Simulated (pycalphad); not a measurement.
Phase fractions of Zn-4.97Cu (at.%)

All values are pycalphad results on the COST 507 light-alloy database (1999) (1 atm), not direct measurements. The data set is of 1999 and partly superseded. Phase fractions are per mole of atoms. Kinetics are ignored, which matters at the lower temperatures.

| T (°C) | LIQUID | HCP_A3 | HCP_ZN |
|---|---|---|---|
| 527 | 1.000 | - | - |
| 502 | 0.973 | 0.027 | - |
| 477 | 0.871 | 0.129 | - |
| 452 | 0.786 | 0.214 | - |
| 427 | 0.713 | 0.287 | - |
| 402 | - | 0.293 | 0.707 |
| 377 | - | 0.299 | 0.701 |
| 352 | - | 0.304 | 0.696 |
| 327 | - | 0.308 | 0.692 |
| 302 | - | 0.312 | 0.688 |
| 277 | - | 0.315 | 0.685 |
| 252 | - | 0.318 | 0.682 |
| 227 | - | 0.320 | 0.680 |
| 202 | - | 0.322 | 0.678 |
| 177 | - | 0.323 | 0.677 |
| 152 | - | 0.324 | 0.676 |
| 127 | - | 0.324 | 0.676 |
| 102 | - | 0.323 | 0.677 |
| 77 | - | 0.322 | 0.678 |
| 52 | - | 0.320 | 0.680 |
| 27 | - | 0.318 | 0.682 |

HCP_A3 is hcp; HCP_ZN is hcp (Zn). In Cu-Zn the hcp model also describes the ε phase near CuZn₄.
